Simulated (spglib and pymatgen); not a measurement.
## Mo₃Se₄: one structure

```cif
data_Mo18Se24
_chemical_formula_sum 'Mo18 Se24'
_space_group_name_H-M_alt 'R-3 :H'
_space_group_IT_number 148
_space_group_name_Hall '-R 3'
_cell_length_a 9.68636
_cell_length_b 9.68636
_cell_length_c 11.35789
_cell_angle_alpha 90.000
_cell_angle_beta 90.000
_cell_angle_gamma 120.000
loop_
_atom_site_label
_atom_site_type_symbol
_atom_site_symmetry_multiplicity
_atom_site_Wyckoff_symbol
_atom_site_fract_x
_atom_site_fract_y
_atom_site_fract_z
_atom_site_occupancy
Mo1 Mo 18 f 0.15088 0.16965 0.39536 1
Se1 Se 6 c 0.00000 0.00000 0.21641 1
Se2 Se 18 f 0.04398 0.34119 0.08422 1
```

Question: Which lines does a powder of this crystal give with Ag Kα radiation (λ = 0.560885 Å)?

Answer: Simulated powder pattern, Ag Kα, λ = 0.560885 Å (kinematic, ideal powder, no thermal factors, no anomalous dispersion; the 30 strongest lines at most, above 1 %, up to 2θ = 30°):

```tsv
2θ (°)	d (Å)	I/Imax (%)	hkl
4.76	6.748	100	(1 0 -1 1)
9.54	3.374	11	(2 0 -2 2)
10.54	3.054	7.8	(2 1 -3 1)+(3 -1 -2 1)
10.79	2.983	20	(1 1 -2 3)+(2 -1 -1 3)
11.51	2.796	16	(3 0 -3 0)
11.63	2.768	35	(1 2 -3 2)+(3 -2 -1 2)
11.97	2.690	11	(1 0 -1 4)
13.30	2.422	7.5	(2 2 -4 0)
14.14	2.279	40	(1 3 -4 1)+(4 -3 -1 1)
14.32	2.249	6.8	(3 0 -3 3)+(0 3 -3 3)
14.70	2.193	21	(0 1 -1 5)
14.97	2.153	13	(4 -1 -3 2)+(3 1 -4 2)
15.24	2.115	12	(3 -1 -2 4)+(2 1 -3 4)
15.80	2.040	71	(4 -2 -2 3)+(2 2 -4 3)
17.00	1.897	8.8	(3 2 -5 1)+(5 -2 -3 1)
17.04	1.893	13	(0006)
17.70	1.823	31	(2 3 -5 2)+(5 -3 -2 2)
20.28	1.593	19	(5 -2 -3 4)+(3 2 -5 4)
21.68	1.491	9.6	(2 2 -4 6)+(4 -2 -2 6)
23.14	1.398	13	(6 0 -6 0)
24.33	1.331	13	(1 3 -4 7)+(4 -3 -1 7)
25.49	1.271	9.1	(7 -6 -1 1)+(1 6 -7 1)
25.81	1.256	7.4	(6 -5 -1 5)+(1 5 -6 5)
26.13	1.240	5.4	(3 2 -5 7)+(5 -2 -3 7)
26.76	1.212	5.5	(4 -1 -3 8)+(3 1 -4 8)
27.68	1.173	12	(8 -3 -5 2)+(5 3 -8 2)
28.88	1.125	6.0	(0 6 -6 6)+(6 0 -6 6)
29.02	1.119	7.4	(4 -2 -2 9)+(2 2 -4 9)
29.14	1.115	10	(6 1 -7 5)+(7 -1 -6 5)
29.43	1.104	11	(3 5 -8 4)+(8 -5 -3 4)
```

Structure: Materials Project mp-21021, relaxed with DFT. (spglib and pymatgen; tolerance 0.01 Å.)
